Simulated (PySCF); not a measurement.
Constitutional and geometric isomers with formula C3H4O. Gas-phase values, no solvent. One relaxed conformer stands for each flexible species; it need not be the lowest. Strings in code marks are SMILES.

Quantity: electronic energy of isomers of C3H4O relative to `C=CC=O` (C–C–C–O torsion 180°), in kcal/mol.

A: `CC#CO`
B: `CC1=CO1`
C: `OC1=CC1` (H–O–C–C torsion 180°)

Question: Order them by electronic energy of isomers of C3H4O relative to `C=CC=O` (C–C–C–O torsion 180°) (lowest first) at the level BP86/6-31G* // M06-2X/def2-TZVP (PySCF).

Answer: A (34.5 kcal/mol), C (44.0 kcal/mol), B (68.1 kcal/mol)
